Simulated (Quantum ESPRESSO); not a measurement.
```yaml
crystal:
  lattice:
    - [3.87667, 0.00000, 0.00000]
    - [0.00000, 3.87667, 0.00000]
    - [0.00000, 0.00000, 9.15860]
  atoms:
    - { symbol: Lu, position: [0.00000, 0.50000, 0.37832] }
    - { symbol: Lu, position: [0.50000, 0.00000, 0.62168] }
    - { symbol: I, position: [0.50000, 0.00000, 0.17397] }
    - { symbol: I, position: [0.00000, 0.50000, 0.82603] }
    - { symbol: O, position: [0.00000, 0.00000, 0.50000] }
    - { symbol: O, position: [0.50000, 0.50000, 0.50000] }
```
The cell was made here from a computed Materials Project entry: strained by -2 % along the unique axis and by +1 % across it, atoms relaxed (PBE without dispersion, pw.x of a modified build of Quantum ESPRESSO, symmetry kept). The parent is LuIO in P4/nmm; whether this form has been observed was not checked. Stability against distortions was not tested. The layers lie 3.2 Å apart; this gap hangs on dispersion, and neither it nor the stacking was checked against the measured crystal. The run has no spin polarisation.

A lattice sum over point charges, one formal value an element (Lu +3, I -1, O -2), with no Sternheimer factor, costs far less than a self-consistent run. Taken along the main axis of each site's self-consistent tensor, it gives:

```
site             V along that axis, point charges (a.u.)
---------------  ---------------------------------------
Lu (atoms 1, 2)                                    0.011
I (atoms 3, 4)                                    -0.005
O (atoms 5, 6)                                    -0.006
```

Task: How do the values of PBE PAW (JTH datasets; density from pw.x of Quantum ESPRESSO, gradients reconstructed from it by a script) compare?

Result: 
```tsv
site	Vzz, PAW (a.u.)	PAW over point charges
Lu	1.860	160
I	-0.738	140
O	0.104	-17
```
Along that axis the sign differs on O.  Cores are frozen. Against all-electron runs on small test molecules, this scheme's |Vzz| missed by −2 to +6 % on O. Lu, I had no test against all-electron runs. Spin–orbit coupling is left out, a limit on Lu, I.
